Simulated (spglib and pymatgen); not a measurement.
# YCoB4: one structure

Given:

```cif
data_B16Co4Y4
_chemical_formula_sum 'Y4 Co4 B16'
_space_group_name_H-M_alt 'P 1'
_space_group_IT_number 1
_cell_length_a 5.89203
_cell_length_b 11.41116
_cell_length_c 3.40019
_cell_angle_alpha 90.000
_cell_angle_beta 90.000
_cell_angle_gamma 90.000
loop_
_space_group_symop_operation_xyz
  'x, y, z'
loop_
_atom_site_label
_atom_site_type_symbol
_atom_site_fract_x
_atom_site_fract_y
_atom_site_fract_z
_atom_site_occupancy
Y1 Y 0.37321 0.15027 0.50000 1
Y2 Y 0.62679 0.84973 0.50000 1
Y3 Y 0.87321 0.34973 0.50000 1
Y4 Y 0.12679 0.65027 0.50000 1
Co1 Co 0.36668 0.41152 0.50000 1
Co2 Co 0.63332 0.58848 0.50000 1
Co3 Co 0.86668 0.08848 0.50000 1
Co4 Co 0.13332 0.91152 0.50000 1
B1 B 0.11190 0.04616 0.00000 1
B2 B 0.88810 0.95384 0.00000 1
B3 B 0.61190 0.45384 0.00000 1
B4 B 0.38810 0.54616 0.00000 1
B5 B 0.13950 0.46725 0.00000 1
B6 B 0.86050 0.53275 0.00000 1
B7 B 0.63950 0.03275 0.00000 1
B8 B 0.36050 0.96725 0.00000 1
B9 B 0.02196 0.18991 0.00000 1
B10 B 0.97804 0.81009 0.00000 1
B11 B 0.52196 0.31009 0.00000 1
B12 B 0.47804 0.68991 0.00000 1
B13 B 0.21744 0.31612 0.00000 1
B14 B 0.78256 0.68388 0.00000 1
B15 B 0.71744 0.18388 0.00000 1
B16 B 0.28256 0.81612 0.00000 1
```

Q: Determine the space group and list the independent atoms.

A: Orthorhombic, point group mmm, Pearson symbol oP24; the primitive cell holds 24 atoms. Sites, in one of the equivalent choices of origin:

Space group Pbam (No. 55); a = 5.892 Å, b = 11.411 Å, c = 3.400 Å, α = 90.00°, β = 90.00°, γ = 90.00°

| atom | site | symmetry | x | y | z |
|---|---|---|---|---|---|
| Y | 4h | ..m | 0.3732 | 0.1503 | 0.5000 |
| Co | 4h | ..m | 0.3667 | 0.4115 | 0.5000 |
| B | 4g | ..m | 0.1119 | 0.0462 | 0.0000 |
| B | 4g | ..m | 0.1395 | 0.4672 | 0.0000 |
| B | 4g | ..m | 0.0220 | 0.1899 | 0.0000 |
| B | 4g | ..m | 0.2174 | 0.3161 | 0.0000 |

The structure is the DFT-relaxed one (GGA, GGA+U or r2SCAN) of Materials Project entry mp-1207600. (spglib and pymatgen; tolerance 0.01 Å.)
